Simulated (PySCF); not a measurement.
C₂H₃BO₃, SMILES O=C1B(O)OC1.

The structure is a stationary point at TPSSh-D3(BJ)/def2-SVP. The structure was generated by enumeration, and PubChem lists no compound with its InChIKey, so it may never have been made. The values are those of a single conformer.

Method: TDA-LC-ωPBE/def2-SVPD in PySCF.

Vertical excitations.  State labels are in the subgroup Cs.

```tsv
state	symmetry	energy (eV)	λ (nm)	f	main pairs
S1	A"	3.27	379	0.001	HOMO→LUMO 96 %
S2	A'	6.96	178	0.010	HOMO−1→LUMO 95 %
S3	A"	7.01	177	0.000	HOMO−2→LUMO 94 %
S4	A'	7.15	173	0.008	HOMO→LUMO+1 77 %, HOMO→LUMO+3 14 %
S5	A"	8.00	155	0.008	HOMO−5→LUMO 37 %, HOMO→LUMO+4 24 %, HOMO→LUMO+11 16 %, HOMO→LUMO+8 7 %
S6	A'	8.09	153	0.040	HOMO→LUMO+3 49 %, HOMO→LUMO+2 18 %, HOMO→LUMO+6 14 %, HOMO→LUMO+1 9 %
S7	A'	8.36	148	0.034	HOMO→LUMO+2 63 %, HOMO→LUMO+9 14 %
S8	A"	8.56	145	0.013	HOMO→LUMO+4 44 %, HOMO−5→LUMO 26 %, HOMO−6→LUMO 12 %
S9	A"	8.90	139	0.006	HOMO−1→LUMO+1 75 %
S10	A'	9.22	134	0.094	HOMO−3→LUMO 34 %, HOMO→LUMO+5 24 %, HOMO→LUMO+6 12 %, HOMO→LUMO+9 6 %
T1	A"	2.49	499	0	HOMO→LUMO 96 %
T2	A'	5.62	221	0	HOMO−3→LUMO 80 %
T3	A'	5.94	209	0	HOMO−1→LUMO 86 %
T4	A"	6.27	198	0	HOMO−2→LUMO 87 %
```
Triplets are in the Tamm–Dancoff approximation.
